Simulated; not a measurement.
# Li on Fe(100): change of the work function, part 4 of 5

Aim: the work function of Fe(100) at several coverages of Li (hollow site), and the dipole that each adsorbate carries.

Plane-wave DFT, PBE, built-in PAW (the session's first sound run).

So far, work function, upper face (eV): step 2 (the clean slab) 3.86; step 3 (21 atoms, coverage 0.25 ML, cell 2x2) 2.86; step 4 (22 atoms, coverage 0.5 ML, cell 2x2) 2.58; step 5 (6 atoms, coverage 1 ML, cell 1x1) 3.03.

## (7) The 0.25 ML cell at another level of theory, cutoff 420 eV, functional LDA

This step: plane-wave DFT, LDA, built-in PAW.

System of this step: Li/Fe(100). The cell holds 21 atoms: 20 Fe and 1 Li. Its edges and angles: a = 5.740 Å, b = 5.740 Å, c = 25.462 Å, α = 90.0°, β = 90.0°, γ = 90.0°. Vacuum lies along c.

The geometry is kept and the functional is LDA.

The input, input.yaml:

```yaml
crystal:
  lattice:
    - [5.74, 0.0, 0.0]
    - [0.0, 5.74, 0.0]
    - [0.0, 0.0, 25.4615723836]
  atoms:
    - { symbol: Fe, position: [0.0, 0.0, 0.3534738493], spin: 2.5 }
    - { symbol: Fe, position: [0.25, 0.25, 0.4098332909], spin: 2.5 }
    - { symbol: Fe, position: [0.0018506395, 0.0018506395, 0.4655046268], spin: 2.5 }
    - { symbol: Fe, position: [0.25, 0.25, 0.5244410639], spin: 2.5 }
    - { symbol: Fe, position: [-0.0076279225, -0.0076279225, 0.5744192642], spin: 2.5 }
    - { symbol: Fe, position: [0.0, 0.5, 0.3534738493], spin: 2.5 }
    - { symbol: Fe, position: [0.25, 0.75, 0.4098332909], spin: 2.5 }
    - { symbol: Fe, position: [0.0018506395, 0.4981493605, 0.4655046268], spin: 2.5 }
    - { symbol: Fe, position: [0.25, 0.75, 0.5217200792], spin: 2.5 }
    - { symbol: Fe, position: [-0.0076279225, 0.5076279225, 0.5744192642], spin: 2.5 }
    - { symbol: Fe, position: [0.5, 0.0, 0.3534738493], spin: 2.5 }
    - { symbol: Fe, position: [0.75, 0.25, 0.4098332909], spin: 2.5 }
    - { symbol: Fe, position: [0.4981493605, 0.0018506395, 0.4655046268], spin: 2.5 }
    - { symbol: Fe, position: [0.75, 0.25, 0.5217200792], spin: 2.5 }
    - { symbol: Fe, position: [0.5076279225, -0.0076279225, 0.5744192642], spin: 2.5 }
    - { symbol: Fe, position: [0.5, 0.5, 0.3534738493], spin: 2.5 }
    - { symbol: Fe, position: [0.75, 0.75, 0.4098332909], spin: 2.5 }
    - { symbol: Fe, position: [0.4981493605, 0.4981493605, 0.4655046268], spin: 2.5 }
    - { symbol: Fe, position: [0.75, 0.75, 0.5201939614], spin: 2.5 }
    - { symbol: Fe, position: [0.5076279225, 0.5076279225, 0.5744192642], spin: 2.5 }
    - { symbol: Li, position: [0.25, 0.25, 0.6439938466] }
magnetization:
  spin_polarized: true
kpoints:
  mp_grid: { grid: [5, 5, 1] }
hamiltonian:
  xc: lda
scf:
  occupations: { method: fermi_dirac, width: 0.1 }
  convergence: { dr2_threshold: 1.0e-08 }
efield:
  axis: 3
  dipole_correction: true
  ramp_position: 0.97
  ramp_width: 0.06
output:
  write_potential: true
  write_density: true
  volumetric_format: npy
```

On the command line:

```
$ dft run input.yaml --threads 4 --pin off --max-ram 12288MiB --backend cpu --events-out ev --progress --plain --runs-dir out
```

Numbers of over 12 decimals in the logs are rounded to 6 here.

The program printed:

```text
[...]
Crystal: 21 atoms, lattice volume = 838.898 Å³
Basis set: ecut = 420 eV, 16497 PW (Γ)
Bands: 224, of which v1, the nominal top of the filled ones, is band 162 counted from 1 (161 counted from 0)
Symmetry: 8 space group operations
k-points: 6 of 25
[...]
Starting moments: Σ|m| = 50 μB on 20 of 21 sites
[...]
SCF iter   1: F=—  HF=-88587.529705 eV  |F-HF|=—  |Δ(HF+E_count)|=         —  Δρ=5.21e-2 (↑3.33e-2 ↓5.21e-2)  dr2=6.54e1  dr2_m=9.81e0  M=50.289 μB ∫|m|=50.652 μB  β_m=1.00  ethr=3.10e-3  p=-0.000 e·Å  D=-2.09e-6 V/Å  ΔV_dip=0.00 eV  dr2_dipole=3.00e-2  V_vac-E_F(+/−)=7.57/7.57 eV  ⟨swp⟩=9.9  Hψ=14129  notcnv=0  defer=165
[...]
SCF iter  23: F=-88586.117026 eV  HF=-88586.117026 eV  |F-HF|=1.60e-10  |Δ(HF+E_count)|=  8.73e-11  Δρ=4.69e-8 (↑7.13e-9 ↓4.69e-8)  dr2=8.26e-11  dr2_m=3.32e-12  M=50.714 μB ∫|m|=51.932 μB  ethr=1.00e-12  p=0.214 e·Å  D=4.62e-2 V/Å  ΔV_dip=-1.18 eV  dr2_dipole=2.10e-11  V_vac-E_F(+/−)=3.04/4.21 eV  ⟨swp⟩=1.1  Hψ=5499  notcnv=0
SCF 1 converged in 23 iterations: F = -88586.117026 eV  dr2 = 8.26e-11
[...]
SCF converged after 23 iterations
Magnetization: 50.7138 μB (186.8569 up, 136.1431 down)
Absolute magnetization: 51.9330 μB (∫|ρ↑−ρ↓|, with the PAW one-centre terms)
[...]
Per-site moments (μB) at R_I (Å): [(2.897248, 1.025266), (2.248935, 1.016036), (2.378390, 1.016036), (2.230182, 1.009818), (2.699194, 0.991476), (2.897248, 1.025266), (2.271242, 1.021129), (2.378390, 1.016036), (2.162695, 1.003887), (2.699194, 0.991476), (2.897248, 1.025266), (2.271242, 1.021129), (2.378390, 1.016036), (2.162695, 1.003887), (2.699194, 0.991476), (2.897248, 1.025266), (2.284267, 1.025266), (2.378390, 1.016036), (2.133205, 0.991476), (2.699194, 0.991476), (-0.00270747, 1.130562)]
Free energy (F): -88586.117026 eV
[...]
Internal energy: -88585.264353 eV  (E = F + TS)
E sigma→0 (E₀):  -88585.690689 eV
Entropy (-TS):   -0.852673 eV (-40.603 meV/atom)
Fermi energy:    2.486347 eV
Dipole field:    D = 0.046187 V/Å  (p = 0.214125 e·Å, saw-weighted, corrected)
Work function:   Φ+ = 3.0369 eV   Φ− = 4.2129 eV
[...]
--- Band table (eV; the first three rows and the last of 12) ---
  k-point 0 ↑: bands = [... 158 lower, 1.2965, 1.3264, 1.3769, 1.3769, 1.4276, 1.5193, 1.5573, 1.5960, ... 58 higher]
  k-point 1 ↑: bands = [... 158 lower, 1.3210, 1.3289, 1.3482, 1.3609, 1.4467, 1.4932, 1.4981, 1.5131, ... 58 higher]
  k-point 2 ↑: bands = [... 158 lower, 1.2461, 1.2640, 1.3005, 1.3054, 1.3349, 1.3596, 1.3700, 1.4274, ... 58 higher]
  k-point 5 ↓: bands = [... 158 lower, 3.6756, 3.6875, 3.7392, 3.7484, 3.7899, 3.7937, 3.8300, 3.8688, ... 58 higher]
```

The job ended after 4 min (4 threads of Arm Neoverse V2, shared host; peak memory 4.6 GiB).

Reading the cycles: dr2 is the Hartree energy of the density residual (eV), the measure of convergence; HF is the Harris–Foulkes estimate of the energy, which meets the free energy F at convergence.

Numbers from this step:

| Item | Value |
| --- | --- |
| energy at zero smearing | -88585.6907 eV |
| total moment | 50.71 μB |
| work function, upper face | 3.037 eV |
| work function, lower face | 4.213 eV |
| dipole along the normal | 0.2141 e·Å |
| step between the vacuum levels | -1.176 eV |

Site moment by atom:

```tsv
atom	site moment (μB)
Fe1	2.90
Fe2	2.25
Fe3	2.38
Fe4	2.23
Fe5	2.70
Fe6	2.90
Fe7	2.27
Fe8	2.38
Fe9	2.16
Fe10	2.70
Fe11	2.90
Fe12	2.27
Fe13	2.38
Fe14	2.16
Fe15	2.70
Fe16	2.90
Fe17	2.28
Fe18	2.38
Fe19	2.13
Fe20	2.70
Li21	0.00
```

The work function comes to 3.04 eV, +0.18 eV from the first level.

## (8) The 0.25 ML cell at another level of theory, cutoff 500 eV, functional r2SCAN

This step: plane-wave DFT, r2SCAN, built-in PAW.

The geometry is kept and the functional is r2SCAN; other changes against the main runs: cutoff 420 → 500.

input.yaml: that of step 7 with these lines changed.

```diff
@@ -32,3 +32,3 @@
 hamiltonian:
-  xc: lda
+  xc: r2scan
 scf:
```

The program printed:

```text
[...]
Crystal: 21 atoms, lattice volume = 838.898 Å³
Basis set: ecut = 500 eV, 21305 PW (Γ), exchange–correlation on 180×180×768 points (64 copies of the dense FFT grid, shifted against one another)
Bands: 224, of which v1, the nominal top of the filled ones, is band 162 counted from 1 (161 counted from 0)
Symmetry: 8 space group operations
k-points: 6 of 25
[...]
Starting moments: Σ|m| = 50 μB on 20 of 21 sites
[...]
SCF iter   1: F=—  HF=-89903.721974 eV  |F-HF|=—  |Δ(HF+E_count)|=         —  Δρ=5.21e-2 (↑2.41e-2 ↓5.21e-2)  dr2=5.59e1  dr2_τ=2.12e-1  dr2_m=9.79e0  M=54.086 μB ∫|m|=55.033 μB  β_m=1.00  ethr=3.10e-3  p=0.000 e·Å  D=6.96e-7 V/Å  ΔV_dip=-0.00 eV  dr2_dipole=1.23e-5  V_vac-E_F(+/−)=7.49/7.49 eV  ⟨swp⟩=9.1  Hψ=14081  notcnv=0  defer=176
[...]
SCF iter  22: F=-89913.485378 eV  HF=-89913.485378 eV  |F-HF|=1.11e-9  |Δ(HF+E_count)|=   1.70e-9  Δρ=1.65e-7 (↑5.55e-8 ↓1.65e-7)  dr2=5.26e-10  dr2_τ=2.52e-12  dr2_m=4.12e-11  M=57.011 μB ∫|m|=62.512 μB  ethr=1.00e-12  p=0.148 e·Å  D=3.20e-2 V/Å  ΔV_dip=-0.82 eV  dr2_dipole=5.18e-13  V_vac-E_F(+/−)=2.93/3.74 eV  ⟨swp⟩=3.7  Hψ=6801  notcnv=0
SCF 1 converged in 22 iterations: F = -89913.485378 eV  dr2 = 5.26e-10
[...]
this state was not tested for a lower state beside it, because the mixer in use, unlike msr1, does not test its closes by its own steps (another_mixer; see scf.mixing.algorithm and scf.lower_state_search)
SCF converged after 22 iterations
an eigenvalue changed by more than its tolerance at an iteration that met the thresholds in force, so the SCF went on 1 time: the last check found none over its tolerance
Magnetization: 57.0111 μB (190.0056 up, 132.9944 down)
Absolute magnetization: 62.5233 μB (∫|ρ↑−ρ↓|, with the PAW one-centre terms)
[...]
Per-site moments (μB) at R_I (Å): [(3.224128, 1.025266), (2.741754, 1.016036), (2.835289, 1.016036), (2.745795, 1.009818), (3.102890, 0.991476), (3.224128, 1.025266), (2.752984, 1.021129), (2.835289, 1.016036), (2.699983, 1.003887), (3.102890, 0.991476), (3.224128, 1.025266), (2.752984, 1.021129), (2.835289, 1.016036), (2.699983, 1.003887), (3.102890, 0.991476), (3.224128, 1.025266), (2.761509, 1.025266), (2.835289, 1.016036), (2.664834, 0.991476), (3.102890, 0.991476), (-0.022917, 1.130562)]
Free energy (F): -89913.485378 eV
[...]
Internal energy: -89912.987247 eV  (E = F + TS)
E sigma→0 (E₀):  -89913.236313 eV
Entropy (-TS):   -0.498132 eV (-23.721 meV/atom)
Fermi energy:    2.865411 eV
Dipole field:    D = 0.032012 V/Å  (p = 0.148409 e·Å, saw-weighted, corrected)
Work function:   Φ+ = 2.9273 eV   Φ− = 3.7424 eV
[...]
--- Band table (eV; the first three rows and the last of 12) ---
  k-point 0 ↑: bands = [... 158 lower, 0.6392, 0.7099, 0.7355, 0.7452, 0.7452, 0.8842, 0.9050, 0.9505, ... 58 higher]
  k-point 1 ↑: bands = [... 158 lower, 0.6615, 0.7055, 0.7167, 0.7256, 0.8113, 0.8631, 0.8647, 0.8751, ... 58 higher]
  k-point 2 ↑: bands = [... 158 lower, 0.6198, 0.6473, 0.6621, 0.6907, 0.7285, 0.7485, 0.7960, 0.8143, ... 58 higher]
  k-point 5 ↓: bands = [... 158 lower, 4.7361, 4.8034, 4.8109, 4.9208, 4.9324, 4.9347, 4.9668, 5.0110, ... 58 higher]
```

Run time: 7.7 min. Hardware: 4 threads; peak memory 7 GiB; 29 min of CPU time.

This step gave:

```
energy at zero smearing        : -89913.2363 eV
total moment                   : 57.01 μB
work function, upper face      : 2.927 eV
work function, lower face      : 3.742 eV
dipole along the normal        : 0.1484 e·Å
step between the vacuum levels : -0.8151 eV
```

Site moment by atom:

```tsv
atom	site moment (μB)
Fe1	3.22
Fe2	2.74
Fe3	2.84
Fe4	2.75
Fe5	3.10
Fe6	3.22
Fe7	2.75
Fe8	2.84
Fe9	2.70
Fe10	3.10
Fe11	3.22
Fe12	2.75
Fe13	2.84
Fe14	2.70
Fe15	3.10
Fe16	3.22
Fe17	2.76
Fe18	2.84
Fe19	2.66
Fe20	3.10
Li21	-0.02
```

The work function comes to 2.93 eV, +0.07 eV from the first level.

## (9) The 0.25 ML cell at another level of theory, cutoff 420 eV, functional revpbe

This step: plane-wave DFT, revPBE, built-in PAW.

The geometry is kept and the functional is revPBE.

input.yaml: that of step 8 with these lines changed.

```diff
@@ -32,3 +32,3 @@
 hamiltonian:
-  xc: r2scan
+  xc: revpbe
 scf:
```

The program printed:

```text
[...]
Crystal: 21 atoms, lattice volume = 838.898 Å³
Basis set: ecut = 420 eV, 16497 PW (Γ)
Bands: 224, of which v1, the nominal top of the filled ones, is band 162 counted from 1 (161 counted from 0)
Symmetry: 8 space group operations
k-points: 6 of 25
[...]
k-point 1 ↑: bands = [... 158 lower, 1.5846, 1.6042, 1.6211, 1.6351, 1.7123, 1.7576, 1.7583, 1.8060, ... 58 higher]
  k-point 2 ↑: bands = [... 158 lower, 1.5281, 1.5372, 1.5548, 1.5846, 1.6184, 1.6377, 1.6577, 1.7030, ... 58 higher]
  k-point 5 ↓: bands = [... 158 lower, 4.3435, 4.3562, 4.4012, 4.4150, 4.4399, 4.4442, 4.4473, 4.5459, ... 58 higher]
[key lines of the parts left out:]
SCF converged after 17 iterations
Magnetization: 52.5317 μB (187.7658 up, 135.2342 down)
Free energy (F): -89874.431749 eV
Fermi energy:    2.928904 eV
Dipole field:    D = 0.035534 V/Å  (p = 0.164737 e·Å, saw-weighted, corrected)
Work function:   Φ+ = 2.7637 eV   Φ− = 3.6685 eV
```

Run time: 3 min. Hardware: 4 threads; peak memory 4.6 GiB; 11 min of CPU time.

The work function comes to 2.76 eV, -0.10 eV from the first level.

## (10) The 0.25 ML cell at another level of theory, cutoff 420 eV, functional RPBE

This step: plane-wave DFT, RPBE, built-in PAW.

The geometry is kept and the functional is RPBE.

input.yaml: that of step 9 with these lines changed.

```diff
@@ -32,3 +32,3 @@
 hamiltonian:
-  xc: revpbe
+  xc: rpbe
 scf:
```

The program printed:

```text
[...]
Crystal: 21 atoms, lattice volume = 838.898 Å³
Basis set: ecut = 420 eV, 16497 PW (Γ)
Bands: 224, of which v1, the nominal top of the filled ones, is band 162 counted from 1 (161 counted from 0)
Symmetry: 8 space group operations
k-points: 6 of 25
[...]
k-point 1 ↑: bands = [... 158 lower, 1.5811, 1.6028, 1.6199, 1.6327, 1.7110, 1.7561, 1.7567, 1.8027, ... 58 higher]
  k-point 2 ↑: bands = [... 158 lower, 1.5273, 1.5363, 1.5511, 1.5835, 1.6162, 1.6356, 1.6585, 1.7018, ... 58 higher]
  k-point 5 ↓: bands = [... 158 lower, 4.3695, 4.3823, 4.4277, 4.4356, 4.4651, 4.4710, 4.4743, 4.5733, ... 58 higher]
[key lines of the parts left out:]
SCF converged after 17 iterations
Magnetization: 52.6806 μB (187.8403 up, 135.1597 down)
Free energy (F): -89902.410479 eV
Fermi energy:    2.941099 eV
Dipole field:    D = 0.034336 V/Å  (p = 0.159183 e·Å, saw-weighted, corrected)
Work function:   Φ+ = 2.7818 eV   Φ− = 3.6561 eV
```

Elapsed: 3 min, on 4 threads; peak memory 4.6 GiB; 11 min of CPU time.

The work function comes to 2.78 eV, -0.08 eV from the first level.

## (11) Side by side

Times are for 4 threads of Arm Neoverse V2, shared host. The series side by side:

```tsv
no.	functional	work function, upper face (eV)	dipole along the normal (e·Å)	time	memory (GiB)
1	lda	3.037	0.2141	4 min	4.6
2	r2scan	2.927	0.1484	7.7 min	7.0
3	revpbe	2.764	0.1647	3 min	4.6
4	rpbe	2.782	0.1592	3 min	4.6
```

(Continued in part 5 of 5.)

[Logs are printed without paths, hosts, clocks, repeated set-up lines and the standing remarks that a program may print on its own settings, such as how far it seeks lower states.]

[Hosts, paths, dates, database ids (printed as entryN), source tags and the programs' standing remarks are cut or masked in the printed files.]

[Maps of the electrostatic potential energy from the program leave out the sawtooth potential of an applied field or a dipole correction, so their vacuum need not be flat; planar profiles and work functions include it.]
